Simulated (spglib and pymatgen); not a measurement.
**Sm$_{2}$(CN$_{2}$)$_{3}$ in C2/m**

Space group C2/m (No. 12); a = 14.618 Å, b = 3.893 Å, c = 5.289 Å, α = γ = 90.00°, β = 96.08°

```tsv
atom	site	symmetry	x	y	z
Sm	4i	m	0.1345	0.0000	0.0715
C	4i	m	0.3281	0.0000	0.4056
C	2c	2/m	0.5000	0.5000	0.5000
N	4i	m	0.0113	0.0000	0.7330
N	4i	m	0.3104	0.0000	0.1707
N	4i	m	0.3426	0.0000	0.6356
```

Task: Do the factor-group analysis of the Γ-point phonons.

Result: Point group 2/m, 11 atoms in the primitive cell, 33 modes. Γ = 10Ag + 5Bg + 6Au + 12Bu. Acoustic: Au + 2Bu. IR active: 5Au + 10Bu. Raman active: 10Ag + 5Bg. Silent: none. (Labels as in phonopy's character tables, standard setting.)

The structure is the DFT-relaxed one (GGA, GGA+U or r2SCAN) of Materials Project entry mp-568498. Analysis: spglib and pymatgen, 0.01 Å.
